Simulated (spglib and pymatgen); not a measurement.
```yaml
crystal:
  lattice:
    - [2.73227, 1.57747, 4.47456]
    - [-2.73227, 1.57747, 4.47456]
    - [0.00000, -3.15495, 4.47456]
  atoms:
    - { symbol: Er, position: [0.12401, 0.12401, 0.12401] }
    - { symbol: Er, position: [0.87599, 0.87599, 0.87599] }
    - { symbol: Al, position: [0.50000, 0.00000, 0.50000] }
    - { symbol: Al, position: [0.50000, 0.50000, 0.00000] }
    - { symbol: Al, position: [0.00000, 0.50000, 0.50000] }
    - { symbol: Ga, position: [0.50000, 0.50000, 0.50000] }
```

Task: Give the reciprocal lattice vectors (with 2π) and the volume of the Brillouin zone.

Result: rows in 1/Å:
```
 1.1498   0.6638   0.4681
-1.1498   0.6638   0.4681
 0.0000  -1.3277   0.4681
```

Zone volume 2.144 Å⁻³.

Task: Reduce the Γ-centred 8×8×8 Monkhorst–Pack mesh by symmetry and time reversal: how many points are left?

Result: 65 of 512.

Structure: Materials Project mp-1225037, relaxed with DFT. (spglib and pymatgen; tolerance 0.01 Å.)
